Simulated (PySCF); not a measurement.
[Nb(OH)5] (charge 0, multiplicity 1)

Calculation: TPSSh-D3(BJ)/def2-TZVP // BP86-D3(BJ)/def2-SVP run with PySCF.

```yaml
HOMO: -7.68 eV
dipole_moment: 1.48 D
HOMO–LUMO gap: 5.53 eV
LUMO: -2.15 eV
charge on the central atom (Mulliken): 1.92 e
total_energy: -436.5163 Ha
cost: roughly 10 core-minutes
```

```xyz
11

Nb    -0.3791     0.0129    -0.5100
O      0.2809     0.2078     1.3316
H      0.5913    -0.6197     1.7444
O      0.7373     0.3229    -2.0433
H      0.8911     1.2436    -2.3285
O     -0.6468     1.9151    -0.2562
H     -0.4243     2.3825     0.5701
O     -2.2411    -0.2608    -0.8948
H     -2.8365     0.5127    -0.9003
O      0.0348    -1.8376    -0.3893
H      0.3684    -2.6553     0.0118
```
Charge 0, spin multiplicity 1.
